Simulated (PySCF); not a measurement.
Gas-phase reaction: H₂SiNH → HSiNH₂

Method: PySCF energies (xtb for GFN2) plus ideal-gas RRHO corrections (1 bar). † marks an energy on the PBE0/def2-TZVP geometry and frequencies; other levels use their own. CCSD(T) freezes the core. All species are closed-shell singlets. H₂SiNH, HSiNH₂: computed as isolated molecules; such fragments, hydroxides, amides, oligomers or adducts are transient or little studied in the gas. CCSD(T) isn't extrapolated to the basis-set limit; its ΔH°(298 K) is -65.4 kJ in def2-SVP and -56.2 kJ in def2-TZVPP. The harmonic model lacks anharmonicity and excited electronic states, which grow with temperature; levels with a mode under 35 cm⁻¹ are left out. Internal rotation in HSiNH₂ is treated as a harmonic vibration of one conformer, which makes the entropy rough. Warning, large T1 diagnostic: H₂SiNH (CCSD(T)/def2-SVP†).

ΔH° and ΔS° at 298 K: CCSD(T)/def2-SVP† -65 kJ, 0 J/K; CCSD(T)/def2-TZVPP† -56 kJ, 0 J/K; GFN2-xTB 108 kJ, 2 J/K; M06-2X/def2-TZVP† -67 kJ, 0 J/K.

Q: With the heat capacities included, give log10 K (1 bar) at 600, 1000, 1400, 1600, 2500 K from CCSD(T)/def2-SVP†, CCSD(T)/def2-TZVPP†, GFN2-xTB, M06-2X/def2-TZVP†.

A: 
| T (K) | CCSD(T)/def2-SVP† | CCSD(T)/def2-TZVPP† | GFN2-xTB | M06-2X/def2-TZVP† |
|---|---|---|---|---|
| 600 | 5.7 | 4.8 | -9.3 | 5.8 |
| 1000 | 3.3 | 2.8 | -5.5 | 3.4 |
| 1400 | 2.3 | 2.0 | -4.0 | 2.4 |
| 1600 | 2.0 | 1.7 | -3.5 | 2.0 |
| 2500 | 1.2 | 1.0 | -2.2 | 1.2 |
